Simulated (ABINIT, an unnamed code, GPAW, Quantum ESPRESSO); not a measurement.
**NaPt (P1, 2 atoms in the cell) computed with different codes at matched settings**

Self-consistent single point.

```
CELL_PARAMETERS angstrom
      2.85097     0.00000     0.00000
     -1.42548     2.46901     0.00000
      0.00000     0.00000     4.88983
ATOMIC_POSITIONS crystal
  Na 0.66306 0.36639 0.49971
  Pt 0.33694 0.63361 0.00029
```

All programs got the same cell, k-point mesh and kind of occupations (in the unnamed code's words: kpoints.mp_grid.grid = 11 11 6; scf.occupations.method = gaussian; scf.occupations.width = 0.05 eV); potentials, basis and cutoffs are each program's usual ones.

```tsv
code	model	pressure (GPa)	largest force (eV/Å)	cutoff
Quantum ESPRESSO	PBEsol, GBRV 1.5 ultrasoft (PBESOL) pseudopotentials	-4.85	0.149	40 Ry
ABINIT	PBEsol, PAW (JTH v2.0 PBE PAW, files made for PBE)	-4.37	0.149	30 Ha
GPAW	PBEsol, GPAW PAW datasets PBEsol (made by gpaw-setup)	-4.15	0.146	850 eV
unnamed code	PBEsol, PAW files made with PBE	-4.50	0.146	default
```

The spread over the programs that give each value: pressure within 0.70 GPa; largest force within 0.003 eV/Å.

The starting cell comes from a database of computed structures (which also holds hypothetical and non-ambient phases and stackings), without a prior relaxation at this level. Its atoms were displaced at random from the sites of space group no. 187. On the unnamed code's run: Spin-orbit coupling is off. Spin polarisation is off. In the base run, with a pressure of about -4 GPa the cell is away from its equilibrium volume at this level.

Problem. Why do the programs differ, and what cannot be compared?

Solution. Differences of this kind can come from the potentials, where these differ, and from what each basis and cutoff leave unconverged. The valence holds different numbers of electrons (Quantum ESPRESSO 25, ABINIT 19, GPAW 23, the unnamed code 27). The zero of total energies and Fermi levels follows the potentials and each program's conventions, so they are not compared here. The unnamed code's pressure is given at a fixed set of plane waves, as the other plane-wave codes print theirs.

Left out of this page: CP2K (unsound by tests on forces, stress, charge or solver warnings); Elk (not drawn, or without a comparable value).

Keys are those of the unnamed code.
